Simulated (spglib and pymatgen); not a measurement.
Simulated powder pattern, Cu Kα, λ = 1.54184 Å (kinematic, ideal powder, no thermal factors, no anomalous dispersion; the 14 strongest lines at most, above 1 %, up to 2θ = 90°):

| 2θ (°) | I/Imax (%) |
|---|---|
| 19.19 | 23 |
| 20.85 | 70 |
| 22.17 | 22 |
| 23.43 | 21 |
| 24.14 | 42 |
| 24.45 | 32 |
| 25.42 | 100 |
| 29.80 | 22 |
| 31.64 | 67 |
| 32.44 | 31 |
| 32.47 | 22 |
| 51.00 | 28 |
| 52.80 | 18 |
| 52.84 | 19 |

Pick the candidate that matches the pattern.
A. TlCu7S4, P1 (No. 1), a = 3.8390 Å, b = 7.4279 Å, c = 7.4471 Å, α = 86.29°, β = 75.18°, γ = 75.22°
B. Tl2SeS, Fmmm (No. 69), a = 7.0819 Å, b = 11.4583 Å, c = 11.4933 Å, α = β = γ = 90.00°
C. Tl2Ge2S5, C2/c (No. 15), a = 15.1991 Å, b = 15.1881 Å, c = 8.8762 Å, α = γ = 90.00°, β = 106.62°
D. TlGeBr3, Cm (No. 8), a = 7.9119 Å, b = 7.8152 Å, c = 5.5513 Å, α = γ = 90.00°, β = 91.25°

C, Tl2Ge2S5, C2/c (No. 15), a = 15.1991 Å, b = 15.1881 Å, c = 8.8762 Å, α = γ = 90.00°, β = 106.62°

Other candidates: TlGeBr3, DFT-relaxed, Materials Project mp-998153; Tl2SeS, DFT-relaxed, Materials Project mp-1216595; TlCu7S4, DFT-relaxed, Materials Project mp-1100995.

Structure: Materials Project mp-12307, relaxed with DFT. (spglib and pymatgen; tolerance 0.01 Å.)
